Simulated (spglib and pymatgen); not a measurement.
```yaml
crystal:
  lattice:
    - [3.66882, 2.11819, 2.37658]
    - [-3.66882, 2.11819, 2.37658]
    - [0.00000, -4.23639, 2.37658]
  atoms:
    - { symbol: K, position: [0.50000, 0.50000, 0.50000] }
    - { symbol: As, position: [0.00000, 0.00000, 0.00000] }
    - { symbol: F, position: [0.74550, 0.07932, 0.74550] }
    - { symbol: F, position: [0.25450, 0.92068, 0.25450] }
    - { symbol: F, position: [0.74550, 0.74550, 0.07932] }
    - { symbol: F, position: [0.25450, 0.25450, 0.92068] }
    - { symbol: F, position: [0.07932, 0.74550, 0.74550] }
    - { symbol: F, position: [0.92068, 0.25450, 0.25450] }
```

**Question.** Compute the reciprocal basis b1, b2, b3 (a_i·b_j = 2π δ_ij).

**Answer.** rows in 1/Å:
```
 0.8563   0.4944   0.8813
-0.8563   0.4944   0.8813
 0.0000  -0.9888   0.8813
```

Zone volume 2.238 Å⁻³.

**Question.** Reduce the Γ-centred 5×5×5 Monkhorst–Pack mesh by symmetry and time reversal: how many points are left?

**Answer.** 19 of 125.

Structure: Materials Project mp-7569, relaxed with DFT. Analysis: spglib and pymatgen, 0.01 Å.
